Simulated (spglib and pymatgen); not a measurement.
Space group Fm-3m (No. 225); a = b = c = 9.218 Å, α = β = γ = 90.00°

```json
[
 {"atom": "K", "site": "4b", "symmetry": "m-3m", "x": "0.5000", "y": "0.5000", "z": "0.5000"},
 {"atom": "Cs", "site": "8c", "symmetry": "-43m", "x": "0.2500", "y": "0.2500", "z": "0.2500"},
 {"atom": "Mn", "site": "4a", "symmetry": "m-3m", "x": "0.0000", "y": "0.0000", "z": "0.0000"},
 {"atom": "F", "site": "24e", "symmetry": "4m.m", "x": "0.0000", "y": "0.0000", "z": "0.2158"}
]
```

How many optical modes are there at Γ, of which symmetry, and which show in IR and Raman spectra?

Point group m-3m, 10 atoms in the primitive cell, 30 modes. Γ = A1g + Eg + T1g + 2T2g + 5T1u + T2u. Acoustic: T1u. IR active: 4T1u. Raman active: A1g + Eg + 2T2g. Silent: T1g + T2u. (Labels as in phonopy's character tables, standard setting.)

State what symmetry allows for the dielectric, piezoelectric and elastic tensors.


- Point group: m-3m
- Centre of inversion: yes
- Chiral (Sohncke) group: no
- Spontaneous polarisation: forbidden
- Dielectric tensor: 1 independent; non-zero ε11, ε22, ε33
- Piezoelectric tensor: all zero
- Elastic tensor: 3 independent; non-zero C11, C12, C13, C22, C23, C33, C44, C55, C66

(Cartesian frame: a along x, b in the xy plane; Voigt indices.)

Coordinates from mp-561461 of the Materials Project (computed, not measured). Analysis: spglib and pymatgen, 0.01 Å.
